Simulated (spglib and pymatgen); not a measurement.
# Ti$_{3}$Ge in I-4

Space group I-4 (No. 82); a = b = 10.1992 Å, c = 5.1478 Å, α = β = γ = 90.00°

| atom | site | symmetry | x | y | z |
|---|---|---|---|---|---|
| Ti | 8g | 1 | 0.1071 | 0.0842 | 0.2102 |
| Ti | 8g | 1 | 0.6445 | 0.0279 | 0.0185 |
| Ti | 8g | 1 | 0.2833 | 0.3158 | 0.2572 |
| Ge | 8g | 1 | 0.2085 | 0.5365 | 0.0236 |

### Question
Generate every atomic position in the conventional cell.

### Answer
32 atoms, in fractional coordinates:

```tsv
atom	x	y	z
Ti	0.0842	0.8929	0.7898
Ti	0.1071	0.0842	0.2102
Ti	0.3929	0.4158	0.7102
Ti	0.4158	0.6071	0.2898
Ti	0.5842	0.3929	0.2898
Ti	0.6071	0.5842	0.7102
Ti	0.8929	0.9158	0.2102
Ti	0.9158	0.1071	0.7898
Ti	0.0279	0.3555	0.9815
Ti	0.1445	0.5279	0.5185
Ti	0.3555	0.9721	0.0185
Ti	0.4721	0.1445	0.4815
Ti	0.5279	0.8555	0.4815
Ti	0.6445	0.0279	0.0185
Ti	0.8555	0.4721	0.5185
Ti	0.9721	0.6445	0.9815
Ti	0.1842	0.7833	0.2428
Ti	0.2167	0.1842	0.7572
Ti	0.2833	0.3158	0.2572
Ti	0.3158	0.7167	0.7428
Ti	0.6842	0.2833	0.7428
Ti	0.7167	0.6842	0.2572
Ti	0.7833	0.8158	0.7572
Ti	0.8158	0.2167	0.2428
Ge	0.0365	0.2915	0.4764
Ge	0.2085	0.5365	0.0236
Ge	0.2915	0.9635	0.5236
Ge	0.4635	0.2085	0.9764
Ge	0.5365	0.7915	0.9764
Ge	0.7085	0.0365	0.5236
Ge	0.7915	0.4635	0.0236
Ge	0.9635	0.7085	0.4764
```

Coordinates from mp-1189044 of the Materials Project (computed, not measured). Analysis: spglib and pymatgen, 0.01 Å.
